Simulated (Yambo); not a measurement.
Yambo run on Ba2NCl (space group R-3m, No. 166). The wavefunctions come from this Quantum ESPRESSO step (LDA, PseudoDojo standard norm-conserving files, scalar-relativistic):

```
&CONTROL
  calculation = 'nscf'
  pseudo_dir = './pseudo'
  outdir = './out'
/
&SYSTEM
  ibrav = 0
  nat = 4
  ntyp = 3
  ecutwfc = 84.0
  ecutrho = 336.0
  occupations = 'fixed'
  force_symmorphic = .true.
  nbnd = 119
/
&ELECTRONS
  conv_thr = 4e-09
  diago_full_acc = .true.
  diago_thr_init = 1e-08
/
ATOMIC_SPECIES
N 14.0070 N.upf
Cl 35.4500 Cl.upf
Ba 137.3270 Ba.upf
CELL_PARAMETERS angstrom
  1.997302318032   1.153143030969   7.453668285000
 -1.997302318032   1.153143030969   7.453668285000
  0.000000000000  -2.306286061938   7.453668285000
ATOMIC_POSITIONS crystal
N   0.500000000000   0.500000000000   0.500000000000
Cl   0.000000000000   0.000000000000   0.000000000000
Ba   0.231790127100   0.231790127100   0.231790127100
Ba   0.768209872900   0.768209872900   0.768209872900
K_POINTS automatic
4 4 4 0 0 0
```

Yambo input:

```
rim_cut
gw0
dyson
el_el_corr
HF_and_locXC
ppa
em1d
RandQpts= 1000000
RandGvec= 1 Ry
EXXRLvcs= 84 Ry
VXCRLvcs= 336 Ry
Chimod= "HARTREE"
% BndsRnXp
 1 | 118 |
%
NGsBlkXp= 6 Ry
% LongDrXp
 1.0 | 1.0 | 1.0 |
%
PPAPntXp= 27.2114 eV
% GbndRnge
 1 | 118 |
%
GTermKind= "BG"
DysSolver= "n"
ExtendOut
% QPkrange
 1 | 1 | 16 | 17 |
 7 | 7 | 16 | 17 |
%
```

k points by index: 1 = Γ, 7 = F.

Resulting energies as the program prints them:

```
#    K-point    Band    Eo [eV]    E [eV]    E-Eo [eV]    Vxc [eV]    Vnlxc [eV]    Sc|Eo [eV]    Sc|E [eV]    dSc/dw|Eo [eV]    Re(Z)    Im(Z)
#
    1    16    -0.755623    -1.096212    -0.340589    -14.45439    -17.75963    2.860963    2.964656    -8.281103    0.766676    -0.001742
    1    17    1.810603    2.394902    0.584300    -9.186696    -4.681574    -3.801635    -3.920822    -5.549665    0.830600    -0.001131
    7    16    0.000000    -0.345837    -0.345837    -14.96608    -18.03157    2.618923    2.719652    -7.922894    0.774494    -0.001563
    7    17    0.742578    1.282561    0.539983    -8.912051    -4.582549    -3.679469    -3.789519    -5.544606    0.830728    -0.001165
```
(The two width columns are left out.) Convergence of these settings isn't established.

Geometry relaxed with LDA.

The structure is a Materials Project entry; no match was found in the copy of COD used, and its stability was not checked.
